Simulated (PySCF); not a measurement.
C₂H₃BO₃, SMILES O=C1COB1O. Geometry: PBE-D3(BJ)/def2-SVP. This is a generated structure with no PubChem entry under its InChIKey; it may be hypothetical. The values are those of a single conformer.

Computed equilibrium geometry at PBE-D3(BJ)/def2-SVP (PySCF confirms it by a frequency run) as Cartesian coordinates in Å, and its point group (one conformer of several):
point group Cs.
```xyz
9

O     -1.3095    -1.6324     0.0000
C     -0.4218    -0.8117     0.0000
C      1.1304    -0.9293     0.0000
O      1.2790     0.5271     0.0000
B     -0.0810     0.7891     0.0000
O     -0.6418     2.0178     0.0000
H      1.5729    -1.3895     0.9100
H      1.5729    -1.3895    -0.9100
H     -1.6142     1.9794     0.0000
```
